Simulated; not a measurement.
# GaCuCCl4O (P-1): excitons and absorption by GW and BSE

Wanted: the optical gap of GaCuCCl4O (P-1), as against its quasiparticle gap.

Calculated with an electronic-structure code; G0W0 and the Bethe-Salpeter equation on PBE, plane waves, PAW.

In doubt: one-shot GW on d or f shells is unsure, so the values of those runs are not to be relied on.

### 1. Set-up

The cell holds 16 atoms: 2 Ga, 2 Cu, 2 C, 8 Cl and 2 O. Its edges and angles: a = 6.877 Å, b = 7.015 Å, c = 8.759 Å, α = 81.0°, β = 69.5°, γ = 85.7°. It derives from GaCuCCl4O.

Geometry: measured cell, ions relaxed with PBE. The runs that relaxed it are not among those shown.

### 2. G0W0 for the gap opening

G0W0 replaces the xc potential by the self-energy, built once from these orbitals. Only a window of levels is corrected, while the sums run over the empty bands that the input names. This step takes PAW set soft_1 files.

This step: G0W0 on PBE, plane waves, PAW; PAW set soft_1.

input.yaml reads:

```yaml
crystal:
  lattice:
    - [6.8769, 0.0, 0.0]
    - [0.522228115, 6.9960358808, 0.0]
    - [3.0741926905, 1.1449101349, 8.1219214749]
  atoms:
    - { symbol: Ga, position: [0.2081665666, 0.7574132111, 0.7643240985] }
    - { symbol: Ga, position: [0.7918334334, 0.2425867889, 0.2356759015] }
    - { symbol: Cu, position: [0.022745104, 0.7338024064, 0.2203571138] }
    - { symbol: Cu, position: [0.977254896, 0.2661975936, 0.7796428862] }
    - { symbol: C, position: [0.2827240723, 0.7757339647, 0.2143510568] }
    - { symbol: C, position: [0.7172759277, 0.2242660353, 0.7856489432] }
    - { symbol: Cl, position: [0.9210642142, 0.756937292, 0.9889027727] }
    - { symbol: Cl, position: [0.0789357858, 0.243062708, 0.0110972273] }
    - { symbol: Cl, position: [0.7852164132, 0.9565929156, 0.3873724251] }
    - { symbol: Cl, position: [0.2147835868, 0.0434070844, 0.6126275749] }
    - { symbol: Cl, position: [0.8424017929, 0.4560128272, 0.3819958627] }
    - { symbol: Cl, position: [0.1575982071, 0.5439871728, 0.6180041373] }
    - { symbol: Cl, position: [0.4876463372, 0.6931938752, 0.8219630673] }
    - { symbol: Cl, position: [0.5123536628, 0.3068061248, 0.1780369327] }
    - { symbol: O, position: [0.4396928157, 0.8115366937, 0.2184202269] }
    - { symbol: O, position: [0.5603071843, 0.1884633063, 0.7815797731] }
kpoints:
  mp_grid: { grid: [2, 2, 2] }
hamiltonian:
  xc: pbe
  pseudopotentials: { kind: paw, paw: { folder: soft_1 } }
scf:
  occupations: { method: fixed }
gw:
  n_empty_bands: 887
  ecut_chi: 100.0
  qp_bands: [v4, c4]
  qp_kpoints: band_edges
  screening: { model: contour_deformation }
```

Launch:

```bash
dft run input.yaml --threads 2 --pin off --max-ram 73728MiB --backend cuda --events-out ev --progress --plain --runs-dir out --devices 1 --max-vram 13GiB
```

Numbers of over 12 decimals in the logs are rounded to 6 here.

Output:

```text
GPUs: using 1 of 1 available (devices: 1).
Engine: dft, x86_64-unknown-linux-gnu
Pseudopotentials: kind: paw
Pseudopotential: Ga, paw, valence charge 13, recommended cutoff 420 eV (normal), soft_1/Ga.paw
Pseudopotential: Cu, paw, valence charge 19, recommended cutoff 420 eV (normal), soft_1/Cu.paw
Pseudopotential: C, paw, valence charge 4, recommended cutoff 420 eV (normal), soft_1/C.paw
Pseudopotential: Cl, paw, valence charge 7, recommended cutoff 420 eV (normal), soft_1/Cl.paw
Pseudopotential: O, paw, valence charge 6, recommended cutoff 420 eV (normal), soft_1/O.paw
Functional definition: PBE
  parameter kappa = 0.804
  parameter beta = 0.066725
  exchange = pbe_x(kappa = kappa, mu = beta*pi^2/3)
  correlation = pbe_c(beta = beta)
device memory: the entry about to start is reckoned to put 3.4 GiB on a device that reports 61.9 GiB free (of which the cap on the GPU budget leaves the run 13.0 GiB)
GPU FFT provider: cuFFT
GPU libraries: cuBLAS 13.8.2, cuFFT 12.4.0, cuSOLVER 12.3.4
Crystal: 16 atoms, lattice volume = 390.754 Å³
Basis set: ecut = 420 eV, 7629 PW (Γ)
Bands: 86, of which v1, the nominal top of the filled ones, is band 70 counted from 1 (69 counted from 0)
Symmetry: 2 space group operations
Space group: P-1 (ITA 2), of the structure as read, at distance tolerance 7.3e-5 Å
k-points: 8
Non-local potential: Ga, projectors of the file, l = 0: 2, l = 1: 2, l = 2: 3, l = 3: 1
Non-local potential: Cu, projectors of the file, l = 0: 3, l = 1: 2, l = 2: 3, l = 3: 1
Non-local potential: C, projectors of the file, l = 0: 2, l = 1: 2, l = 2: 1
[...]
k-point 1: bands = [... 66 lower, 1.4380, 1.5511, 1.6046, 1.6527, 5.0000, 5.1889, 5.4187, 5.4835, ... 12 higher]
  k-point 2: bands = [... 66 lower, 1.3705, 1.3882, 1.6383, 1.7153, 5.2995, 5.3414, 5.4778, 5.5543, ... 12 higher]
  k-point 7: bands = [... 66 lower, 1.3506, 1.4294, 1.6173, 1.6733, 5.3859, 5.4080, 5.4275, 5.5228, ... 12 higher]
--- G₀W₀: contour deformation, 6 samples at zero and on the imaginary axis and 1 off it, 8 q-points, 887 empty bands' worth ---
  eigenvalues of the whole cell's RPA ε∞ on this k-mesh (on a slab, of 1 + 4πα/V) = 2.5857, 2.7214, 2.8889; static W/v taken at q = 0 is 0.364433
  gw.qp_kpoints: band_edges: 8 of 8 stored k-points solved, in 1 pass; an edge of the gap read off the rows below is read off those points alone
    ik  band        ε_KS         Σx   Σc(E_QP)       V_xc       Z   E_QP_lin       E_QP  E_QP is
     0    67      1.4394   -39.8775     6.9682   -31.7616  0.7062     0.2568     0.2916  root
     0    68      1.4899   -40.2567     7.0849   -32.0267  0.7051     0.3098     0.3449  root
     0    69      1.5833   -39.5760     6.7989   -31.6376  0.7095     0.4108     0.4438  root
     0    70      1.6996   -38.6654     6.5767   -30.9384  0.7145     0.5167     0.5493  root
     0    71      4.8663   -10.7475    -3.4220   -15.4157  0.8102     6.1308     6.1125  root
     0    72      5.2353   -11.6789    -3.4672   -16.6833  0.7905     6.8109     6.7725  root
     0    73      5.4496   -11.6470    -3.6588   -17.0830  0.7700     7.2984     7.2268  root
     0    74      5.4934   -11.9792    -3.6723   -17.4626  0.7664     7.3841     7.3045  root
[...]
7    71      5.3859   -11.9643    -3.5975   -17.2826  0.7745     7.1688     7.1067  root
     7    72      5.4080   -11.7726    -3.5614   -17.0512  0.7758     7.1868     7.1252  root
     7    73      5.4275   -11.7639    -3.5739   -17.0875  0.7720     7.2448     7.1772  root
     7    74      5.5228   -12.2373    -3.6232   -17.6220  0.7701     7.3518     7.2842  root
[key lines of the parts left out:]
SCF converged after 15 iterations
Free energy (F): -31098.115221 eV
Fermi energy:    1.715285 eV
```

Wall time 53 s (1 × NVIDIA H100 80GB HBM3 (shared by 6 runs) with 2 threads of AMD EPYC 7R13 (Zen 3), shared host); peak memory 3.2 GiB.

In the SCF lines HF is the Harris–Foulkes energy and dr2 the Hartree energy of the density residual, in eV; the loop may stop once dr2 is under the threshold and the program's other checks hold. Hψ counts applications of the Hamiltonian.

Numbers from this step:

* bands summed: 957
* RPA ε∞ on this mesh (eigenvalues): 2.586, 2.721, 2.889
* plane waves in the screening matrix: 893
* q-points in the mesh: 8
* G0W0 gap on the mesh: 5.545 eV
* k of the valence top: 0, -0.5, 0
* k of the conduction bottom: 0, 0, 0
* starting gap on the mesh: 3.151 eV
* Z at the valence top: 0.7140
* Z at the conduction bottom: 0.8102
* least direct G0W0 gap on the computed points: 5.563 eV

The gap on the mesh goes from 3.15 eV to 5.55 eV, a correction of +2.39 eV. Between the two edge states, bare exchange in place of the xc potential would open the gap by 12.44 eV, and correlation takes back 10.04 eV.

The least gap on the mesh changes by +2.394 eV and the levels at the start's least direct gap part by 2.397 eV; the latter is taken as a rigid shift (scissors) of the empty bands in the next step.

### 3. Excitons and spectrum

Optical absorption needs the electron-hole interaction, solved here in a basis of vertical transitions on the mesh. The screening is rebuilt for this mesh, statically, with 634 empty bands and 150 eV, which need not match the G0W0 run that gave the shift.

This step: Bethe-Salpeter equation with static RPA screening on PBE, plane waves, PAW; PAW set soft_1.

Edit input.yaml of step 2 so:

```diff
@@ -23,3 +23,3 @@
 kpoints:
-  mp_grid: { grid: [2, 2, 2] }
+  mp_grid: { grid: [4, 2, 2] }
 hamiltonian:
@@ -30,6 +30,14 @@
 gw:
-  n_empty_bands: 887
-  ecut_chi: 100.0
-  qp_bands: [v4, c4]
-  qp_kpoints: band_edges
-  screening: { model: contour_deformation }
+  n_empty_bands: 634
+  ecut_chi: 150
+  qp_bands: [v1, c1]
+  qp_kpoints: []
+  bse:
+    transition_bands: [v32, c9]
+    qp_source: scissors
+    spin: both
+    broadening: 0.15
+    e_max: 12
+    de: 0.1
+    n_excitons: 12
+    scissors: 2.397
```

Output:

```text
GPUs: using 1 of 1 available (devices: 1).
[...]
GPU FFT provider: cuFFT
GPU libraries: cuBLAS 13.8.2, cuFFT 12.4.0, cuSOLVER 12.3.4
Crystal: 16 atoms, lattice volume = 390.754 Å³
Basis set: ecut = 420 eV, 7629 PW (Γ)
Bands: 86, of which v1, the nominal top of the filled ones, is band 70 counted from 1 (69 counted from 0)
[... 1 set-up line left out ...]
[...]
k-points: 12 of 16
[...]
GPU buffer pool allocated for 138240 grid points (all kernels)
[...]
SCF iter   1: F=—  HF=-31109.336990 eV  |F-HF|=—  |Δ(HF+E_count)|=         —  Δρ=1.02e-1  dr2=4.29e1  ethr=3.10e-3  ⟨swp⟩=5.0  Hψ=3837  notcnv=0  defer=135
[...]
SCF iter  15: F=-31098.113152 eV  HF=-31098.113152 eV  |F-HF|=2.38e-9  |Δ(HF+E_count)|=   1.16e-8  Δρ=1.48e-6  dr2=7.72e-9  ethr=7.14e-11  ⟨swp⟩=14.2  Hψ=4664  notcnv=0
SCF 1 converged in 15 iterations: F = -31098.113152 eV  dr2 = 7.72e-9
[...]
NSCF: frozen V_eff on 12 k-points
[...]
G₀W₀ screening: q 1/12
[... further progress lines ...]
BSE kernel: spin channel 1/2
BSE solve: spin channel 1/2
BSE kernel: spin channel 2/2
BSE solve: spin channel 2/2
SCF converged after 15 iterations
Free energy (F): -31098.113152 eV
[...]
Internal energy: -31098.113152 eV  (E = F + TS)
E sigma→0 (E₀):  -31098.113152 eV
Fermi energy:    1.715890 eV
[...]
--- Band table (eV; the first three rows and the last of 12) ---
  k-point 0: bands = [... 66 lower, 1.4399, 1.4906, 1.5838, 1.7002, 4.8664, 5.2355, 5.4499, 5.4938, ... 12 higher]
  k-point 1: bands = [... 66 lower, 1.4386, 1.5516, 1.6052, 1.6533, 5.0002, 5.1890, 5.4190, 5.4838, ... 12 higher]
  k-point 2: bands = [... 66 lower, 1.3712, 1.3887, 1.6389, 1.7159, 5.2997, 5.3417, 5.4782, 5.5547, ... 12 higher]
  k-point 11: bands = [... 66 lower, 1.3512, 1.4299, 1.6180, 1.6739, 5.3862, 5.4083, 5.4278, 5.5231, ... 12 higher]
--- G₀W₀: static screening alone, 16 q-points, 634 empty bands' worth ---
[...]
no quasiparticle row is asked (gw.qp_kpoints: []): no self-energy is formed
--- BSE, the full Hamiltonian: transition bands 39..79 (1-based), QP source scissors Δ = 2.3970 eV, η = 0.1500 eV ---
  direct gap over the transition bands E_g = 5.5632 eV
  independent-particle ε₂ (isotropic): the first peak in photon energy that reaches 0.5 of the largest value on the photon grid stands at 6.5000 eV
  singlet: D = 4608 transitions (at most N_k N_v N_c = 16·32·9), matrices of 169.87 MB by symmetry, their asymmetry as assembled 3.90e-17
    solver: dense (4608 poles)
    ε₂ (isotropic): the first peak in photon energy that reaches 0.5 of the largest value on the photon grid stands at 6.3000 eV
    lowest excitons Ω (binding E_g − Ω): Ω1 = 3.0133 eV (2.5499 eV) Ω2 = 3.0304 eV (2.5328 eV) Ω3 = 3.0690 eV (2.4942 eV)
  triplet (exchange-off; dark — its exciton energies are the physical product): D = 4608 transitions (at most N_k N_v N_c = 16·32·9), matrices of 169.87 MB by symmetry, their asymmetry as assembled 3.91e-17
    solver: dense (4608 poles)
[...]
```

Run time: 64 s. Hardware: 1 × NVIDIA H100 80GB HBM3 (shared by 6 runs) with 2 threads; peak memory 4.3 GiB; 1.7 min of CPU time.

bse_excitons_triplet.tsv:

```text
# bse excitons: channel = triplet (dark — its exciton energies are the physical product), n_excitons = 12 (ranked ascending in energy_ev)
# transition_bands = [39, 79] (1-based inclusive; [v32, c9]), kernel dimension D = 4608 (at most N_k N_v N_c = 16 x 32 x 9), memory of the matrices that symmetry leaves = 169869312 bytes
# qp_source = scissors, shift_ev = 2.397000
# broadening_ev = 0.150000
# hamiltonian = full (excitation and de-excitation coupled)
# exchange_cutoff = none
# solver = dense
# direct_gap_ev = 5.563200
# matrix_asymmetry = 3.911734e-17
# rank	energy_ev	weight_ang2	binding_ev
1	2.549517	0.000000e0	3.013683
2	2.550587	1.410500e0	3.012613
3	2.615438	0.000000e0	2.947762
4	2.615483	1.238718e0	2.947717
5	2.692456	7.196343e0	2.870744
6	2.692643	0.000000e0	2.870557
7	2.945166	3.969875e-1	2.618034
8	2.946239	0.000000e0	2.616961
9	2.991372	0.000000e0	2.571828
10	2.991976	1.521244e-1	2.571224
11	3.072586	2.320483e-2	2.490614
12	3.073273	0.000000e0	2.489927
```

Numbers from this step:

```yaml
rpa_eps_infinity_on_this_mesh_eigenvalues: 2.581, 2.725, 2.882
lowest_singlet_exciton: 3.013 eV
binding_of_the_lowest_state_below_the_direct_gap: 2.550 eV
first_strong_exciton_over_a_fiftieth_of_the_strongest_listed: 3.013 eV
direct_gap_of_the_transition_levels: 5.563 eV
transitions_in_the_window: 4608
lowest_triplet_exciton: 2.550 eV
triplet_binding: 3.014 eV
```

The lowest singlet stands at 3.013 eV, 2.550 eV under the least direct gap on its mesh.

Singlet. Lines of the exciton spectrum (strongest = 100):

| position (eV) | label | weight, relative |
| --- | --- | --- |
| 3.013 | binding 2.550 eV | 100 |
| 3.030 | binding 2.533 eV | 0.0 |
| 3.069 | binding 2.494 eV | 72 |
| 3.089 | binding 2.474 eV | 0.0 |
| 3.166 | binding 2.398 eV | 12 |
| 3.168 | binding 2.395 eV | 0.0 |
| 3.273 | binding 2.290 eV | 4.1 |
| 3.275 | binding 2.289 eV | 0.0 |
| 3.375 | binding 2.189 eV | 26 |
| 3.379 | binding 2.184 eV | 0.0 |
| 3.410 | binding 2.154 eV | 17 |
| 3.411 | binding 2.153 eV | 0.0 |

Labels count from the least direct gap. A state built on deeper or higher bands can be bound though it lies near or above that gap.

The ε₂ has structure finer than the step of the table below, so its rows give means over 0.5 eV, whole bins alone (the curve runs from 0 to 12 eV). Peaks (eV: height): BSE xx 6.70: 2.88, 8.80: 1.71; BSE yy 3.00: 1.15, 4.60: 1.93, 6.90: 2.53, 9.20: 1.49; BSE zz 3.10: 0.710, 5.50: 1.12, 6.70: 1.77, 9.90: 2.25; no interaction, no local fields xx 7.00: 4.52; no interaction, no local fields yy 6.00: 1.87, 8.80: 2.44, 10.80: 1.69.

Lorentzian half-width 0.15 eV; transition window only. Limits: finite bands, cutoff and mesh; d shell near the gap, gap tends to lie low; no spin-orbit coupling; coarse k mesh. The ε₂ by photon energy; means over each step:

| photon energy (eV) | BSE xx | BSE yy | BSE zz | no interaction, no local fields xx | no interaction, no local fields yy | no interaction, no local fields zz |
| --- | --- | --- | --- | --- | --- | --- |
| 0.5 | 0.00270 | 0.00540 | 0.00318 | 0.00232 | 0.00178 | 0.00144 |
| 1.0 | 0.00566 | 0.0120 | 0.00698 | 0.00478 | 0.00367 | 0.00295 |
| 1.5 | 0.00926 | 0.0221 | 0.0126 | 0.00752 | 0.00578 | 0.00462 |
| 2.0 | 0.0143 | 0.0440 | 0.0242 | 0.0108 | 0.00830 | 0.00657 |
| 2.5 | 0.0255 | 0.144 | 0.0719 | 0.0148 | 0.0115 | 0.00896 |
| 3.0 | 0.0742 | 0.777 | 0.449 | 0.0201 | 0.0158 | 0.0121 |
| 3.5 | 0.0660 | 0.395 | 0.221 | 0.0276 | 0.0220 | 0.0164 |
| 4.0 | 0.0911 | 0.276 | 0.0970 | 0.0390 | 0.0322 | 0.0230 |
| 4.5 | 0.366 | 1.27 | 0.227 | 0.0586 | 0.0516 | 0.0346 |
| 5.0 | 0.711 | 0.854 | 0.439 | 0.100 | 0.103 | 0.0623 |
| 5.5 | 0.976 | 1.08 | 0.942 | 0.259 | 0.438 | 0.210 |
| 6.0 | 1.66 | 1.11 | 0.935 | 0.914 | 1.64 | 0.650 |
| 6.5 | 2.46 | 1.77 | 1.33 | 2.46 | 1.06 | 1.06 |
| 7.0 | 2.01 | 2.24 | 1.34 | 3.71 | 0.955 | 0.982 |
| 7.5 | 1.31 | 1.71 | 0.747 | 2.22 | 1.23 | 1.20 |
| 8.0 | 1.16 | 1.21 | 0.821 | 1.98 | 1.62 | 1.18 |
| 8.5 | 1.31 | 0.936 | 1.08 | 1.79 | 1.82 | 1.78 |
| 9.0 | 1.54 | 1.26 | 1.51 | 1.81 | 1.99 | 1.72 |
| 9.5 | 1.22 | 1.09 | 1.71 | 1.96 | 1.59 | 1.22 |
| 10.0 | 0.849 | 0.722 | 1.98 | 1.89 | 1.49 | 1.94 |
| 10.5 | 0.694 | 0.602 | 1.12 | 1.13 | 1.53 | 1.94 |
| 11.0 | 0.431 | 0.390 | 0.519 | 0.606 | 1.41 | 1.54 |
| 11.5 | 0.322 | 0.147 | 0.306 | 0.624 | 0.914 | 1.11 |

### 4. What came out

| Item | Value |
| --- | --- |
| direct gap of the transition levels | 5.563 eV |
| lowest singlet exciton | 3.013 eV |
| binding of the lowest state below the direct gap | 2.550 eV |
| first strong exciton (over a fiftieth of the strongest listed) | 3.013 eV |
| lowest triplet exciton | 2.550 eV |
| BSE settings | 4×2×2 mesh, bands v32 to c9, scissors 2.397 eV, screening to 150 eV, broadening 0.15 eV |
| known limits | not at the basis limit; d shell near the gap, gap tends to lie low; no spin-orbit coupling; coarse k mesh |

**Reading.** The lowest singlet lies at 3.013 eV, 2.550 eV below the direct gap of 5.563 eV and is bright. The lowest triplet lies 464 meV below the lowest singlet; electron-hole exchange lifts the singlet. Averaged over the axes and within the window, the tallest peak of ε₂ lies at 7.0 eV without the electron-hole interaction and at 6.8 eV with it (not always the same feature), and its height goes from 2.1 to 2.3; the share of the area under ε₂ that lies below the direct gap goes from 2 % (broadening alone) to 17 %. One cell of this mesh carries a screened Coulomb term of about 0.81 eV (Madelung constant of a cube times e² over ε∞ and the supercell's size, a rough estimate for this lattice), and the binding is 3.1 times that, so the term does not set it; only a second mesh can show it settled. A rigid shift treats all transitions alike. In the G0W0 table the openings from the upper filled bands to the empty bands at the same k run from +2.39 to +2.96 eV (median +2.87), where the shift is +2.40 eV, so peaks stand off by such differences. Screening is static and electronic alone, with no phonons, and the spectrum holds only transitions inside the band window. The 2×2×2 mesh is coarse for this cell (its supercell is 14 Å along the shortest edge). The RPA ε∞ on it, from the PBE start, is 2.59, 2.72 and 2.89; such meshes misread the long-range screening, most where the gap is narrow. A d shell, filled or nearly so, lies near the gap. One-shot GW converges very slowly in bands there, not always from below, and on a semilocal start the gap tends to come out low; starts rich in exact exchange can overshoot instead. The many-body steps are scalar-relativistic: spin-orbit coupling is not in them.

[Paths, hosts, dates, memory and timing lines, banners, echoed tables and standing remarks are left out of the program output.]

[Logs are printed without paths, hosts, clocks, repeated set-up lines and the standing remarks that a program may print on its own settings, such as how far it seeks lower states.]

[Runs of the session that timed out or met a known fault of the program may be left out.]

[Cells called generated may have been cut or substituted from an entry of the Crystallography Open Database or the Materials Project.]

[Hosts, paths, dates, database ids (printed as entryN), source tags and the programs' standing remarks are cut or masked in the printed files.]
